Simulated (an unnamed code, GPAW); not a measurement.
# Atomic orbitals against plane waves on 10 relaxed junctions

How near do orbital bases of three sizes come to a plane-wave transmission?

**Method.** GPAW 26.7.0 in a basis of numerical atomic orbitals with PAW setups; lead and junction are solved self-consistently in repeated cells 9 Å or more across, their Hamiltonian and overlap matrices go into Green's functions with semi-infinite leads (ASE), and T is the Landauer transmission at zero bias, at the junction cell's Fermi level, for one spin or as the mean of both where a run is spin-polarised. The reference is the unnamed code (plane waves, PAW datasets, transmission by matching layers) on the same cell, meshes and smearing; PBE throughout. sz: one function a shell; szp: with polarisation; dzp: two functions a shell with polarisation. All levels use the geometry relaxed with plane waves.

What came out:

| junction | T, plane waves | dzp | szp | sz |
| --- | --- | --- | --- | --- |
| Pd chain with two C atoms in line (rebuilt) | 2.46 | 2.46 | 2.03 | 1.87 |
| Rh chain with a Si atom on top of one atom (rebuilt) | 2.23 | 2.18 | 2.16 | 2.1 |
| Pd chain with one Cu atom in line | 1.59 | 1.51 | 1.25 | 1.3 |
| Pd chain with one Al atom in line | 0.978 | 0.981 | 0.97 | 0.97 |
| Na chain with an Fe atom bridging one bond (rebuilt) | 0.759 | 0.799 | 0.88 | 0.834 |
| ethene-1,2-dithiol between two Ir chains (rebuilt) | 0.727 | 0.702 | 0.662 | 0.769 |
| benzoquinonedithiol between two Pd chains (rebuilt) | 0.393 | 0.326 | 0.0824 | 0.0332 |
| butane-1,4-dithiol between two Cu chains (rebuilt) | 0.0101 | 0.00986 | 0.00951 | 0.00761 |
| butane-1,4-dithiol between two Pt chains (rebuilt) | 0.00665 | 0.00579 | 0.00515 | 0.00358 |
| benzoquinonedithiol between two Al chains (rebuilt) | 0.00599 | 0.00518 | 0.0107 | 0.0167 |

**Reading.** Within 10 % of the plane-wave T lie 7 of 10 junctions in dzp, 4 of 10 junctions in szp and 4 of 10 junctions in sz. The median miss is 4.2 % (dzp), 16.7 % (szp) and 21.1 % (sz). The dzp basis is farthest off for benzoquinonedithiol between two Pd chains (rebuilt) (0.326 against 0.393). The median miss falls at each step of the basis. For the 3 junctions with T under 0.1 dzp misses by a median 13 %, for the others by 3 %.

**Limits.** The two programs also differ in their PAW data, so part of each miss isn't the basis. T at one energy is a hard test where a resonance or band edge lies near. Spin-orbit coupling is left out, which matters for the heavier atoms here. Junctions whose dzp lead is shut at the Fermi level or whose end layer misses the lead by over 0.25 eV were left out, as were those with T under 1e-4 or a step of over 50 meV between the plane-wave lead's periods. Short lead: that step is over 25 meV, more than the program accepts, so the reference itself is in doubt. Rebuilt: atoms moved over 0.6 Å on relaxing, so the name is that of the start and the chain may have broken.

Measured cost of this study's runs, whether or not they are used above, on shared hosts:

| program | run | level | formula | atoms | k-mesh | cutoff | hardware | runs | wall time |
| --- | --- | --- | --- | --- | --- | --- | --- | --- | --- |
| unnamed code | SCF and transmission | PBE | various | 17 to 28 | 1×1×2 to 1×1×3 | 420 eV | 4 threads of Arm Neoverse V1 | 5 | 2.6 min to 1.7 h each |
| unnamed code | SCF and transmission | PBE | SiRh17 | 18 | 1×1×2 | 420 eV | 4 threads of Intel Xeon 6975P-C (Granite Rapids) | 1 | 83 s |
| unnamed code | SCF and transmission | PBE | AlPd16 | 17 | 1×1×2 | 420 eV | 4 threads of Intel Xeon Platinum 8488C (Sapphire Rapids) | 1 | 2 min |
| unnamed code | SCF and transmission | PBE, spin-polarised | Na14Fe | 15 | 1×1×2 | 420 eV | 4 threads of Arm Neoverse V1 | 1 | 13 min |
| unnamed code | SCF and transmission | PBE | HIr8CS; H4Pt8C2S | 22 to 30 | 1×1×2 | 420 eV | 4 threads of Arm Neoverse V2 | 2 | 2.4 to 66 min each |
